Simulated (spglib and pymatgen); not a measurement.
```
Er6NiI10
1.0
    7.58662     0.00000     0.00000
   -2.42364     9.21228     0.00000
   -1.15936    -3.22386     8.89906
Er Ni I
6 1 10
Cartesian
  2.08894   0.59357   1.42830
  1.91468   5.39485   7.47076
  6.58854   2.29528   0.73862
 -2.58491   3.69315   8.16044
  4.14524   8.09226   2.09484
 -0.14161  -2.10384   6.80422
  0.00000   0.00000   0.00000
  1.27005   3.29346   2.44101
  2.73358   2.69496   6.45805
  4.86731   1.26965   3.09420
 -0.86369   4.71877   5.80486
  2.64092  -1.19775   8.05899
  1.36271   7.18617   0.84007
  2.76959   6.66546   4.76189
  1.23404  -0.67704   4.13717
  5.20512   5.18899   1.62319
 -1.20149   0.79943   7.27587
```

Question: Compute the reciprocal basis b1, b2, b3 (a_i·b_j = 2π δ_ij).

Answer: rows in 1/Å:
```
0.8282  0.2179  0.1868
0.0000  0.6820  0.2471
0.0000  0.0000  0.7061
```

Zone volume 0.3988 Å⁻³.

Question: Reduce the Γ-centred 6×6×6 Monkhorst–Pack mesh by symmetry and time reversal: how many points are left?

Answer: 112 of 216.

The structure is the DFT-relaxed one (GGA, GGA+U or r2SCAN) of Materials Project entry mp-1188388. Worked out with spglib and pymatgen to 0.01 Å.
